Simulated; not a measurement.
Worked example: relaxation of cell and atoms of ZnF2 (P4_2/mnm, 6 atoms in the cell).

Level of theory: PBE, PAW files (plane waves).

The change in words: atoms on their sites; basis.ecutwfc: 420 eV → 505 eV; relax: default → cell and atoms. Reference geometry:
```
ZnF2
1.0
    4.67650     0.00000     0.00000
    0.00000     4.67650     0.00000
    0.00000     0.00000     3.11435
Zn F
2 4
Direct
  0.00000   0.00000   0.01605
  0.50000   0.50000   0.50000
  0.30300   0.30300   0.00000
  0.80300   0.19700   0.50000
  0.19700   0.80300   0.50000
  0.69700   0.69700   0.00000
```

Reference input (self-consistent single point, DFT, PBE, plane waves, PAW files): basis.ecutwfc = 420 eV; kpoints.mp_grid.grid = 5 5 8; hamiltonian.xc = pbe; hamiltonian.pseudopotentials = {kind: paw} (the program's default PAW files); scf.occupations.method = fermi_dirac; scf.occupations.width = 0.01 eV. This run's input differs from it in these lines:

Input for the program:
```diff
@@ -6,3 +6,3 @@
   atoms:
-    - { symbol: Zn, position: [0.000000, 0.000000, 0.016055] }
+    - { symbol: Zn, position: [0.000000, 0.000000, 0.000000] }
     - { symbol: Zn, position: [0.500000, 0.500000, 0.500000] }
@@ -13,3 +13,3 @@
 basis:
-  ecutwfc: 420.0 eV
+  ecutwfc: 505.0 eV
 kpoints:
@@ -21,2 +21,4 @@
   occupations: { method: fermi_dirac, width: 0.01 eV }
+relax:
+  cell: {}
 output:
```

Output, abridged:

```
   [... SCF lines of the steps left out ...]
relax step   1: F+E_penalty+E_count = -9874.11534043 eV  Δ(F+E_penalty+E_count) = +0.000e0 eV  max|allowed force component| = 2.933e-2 eV/Å  Δτ_max = 0.0000 Å  P = +8.430 GPa  Ω = 68.110 Å³  (10 SCF iters, dr2 threshold 1.00e-7 eV, accepted)
relax step   2: F+E_penalty+E_count = -9874.20162234 eV  Δ(F+E_penalty+E_count) = -8.628e-2 eV  max|allowed force component| = 2.999e-3 eV/Å  Δτ_max = 0.0003 Å  P = +4.190 GPa  Ω = 70.360 Å³  energy of the carried Pulay correction = -1.171e-3 eV  (7 [...]
   [... lines left out ...]
relax step   6: F+E_penalty+E_count = -9874.23529742 eV  Δ(F+E_penalty+E_count) = -1.680e-5 eV  max|allowed force component| = 1.201e-4 eV/Å  Δτ_max = 0.0001 Å  P = -0.003 GPa  Ω = 73.180 Å³  energy of the carried Pulay correction = -2.586e-3 eV  (5 [...]
relax step   7: F+E_penalty+E_count = -9874.23773757 eV  Δ(F+E_penalty+E_count) = -2.440e-3 eV  max|allowed force component| = 1.208e-4 eV/Å  Δτ_max = 0.0000 Å  P = -0.006 GPa  Ω = 73.180 Å³  stress off target by 8.59e-3 GPa  SCF on the basis [...]
basis re-selected at this cell: Δ(F+E_penalty+E_count) = -2.440e-3 eV, ΔP = -0.004 GPa vs the last step
the relaxation is at rest under the 16 symmetry operations that the run kept from its start: a minimum is not shown …
Free energy (F): -9874.237738 eV
Internal energy: -9874.237738 eV  (E = F + TS)
E sigma→0 (E₀):  -9874.237738 eV
Fermi energy:    4.644111 eV
--- Forces (eV/Å), atoms counted from 1 ---
  atom   1  Zn     0.00000000     0.00000000     0.00000000
  atom   2  Zn     0.00000000     0.00000000     0.00000000
   [... lines left out ...]
  cell:  # Å, volume = 73.1795 Å³
   [... lines left out ...]
    - { symbol: Zn, position: [0.5000000000000001, 0.5000000000000001, 0.5] }
    - { symbol: F, position: [0.3044103317551055, 0.3044103317551055, 0.0] }
    - { symbol: F, position: [0.8044103317551056, 0.19558966824489454, 0.5] }
    - { symbol: F, position: [0.19558966824489454, 0.8044103317551056, 0.5] }
    - { symbol: F, position: [0.6955896682448945, 0.6955896682448945, 0.0] }
```

The run converged. 

Summary of the result:
| Property | Result |
|---|---|
| Free energy E − TS (on the zero of these files) | -9874.2377 eV |
| Top of the valence band (on the code's own zero) | 2.87 eV |
| Gap on the k-point mesh | 3.53 eV |
| Pressure | -0.01 GPa |
| Final cell | a = b = 4.801 Å, c = 3.174 Å, α = β = γ = 90.00° |
| Final volume per atom | 12.20 Å³ |
| Relaxation steps | 7 |

The starting cell has typed, rounded lattice constants, without a prior relaxation at this level. Its lattice was rescaled by up to half a per cent. The relaxation keeps the symmetry of its start, so its end need not be a minimum. The program's pressure includes its estimate of the finite-basis (Pulay) stress.
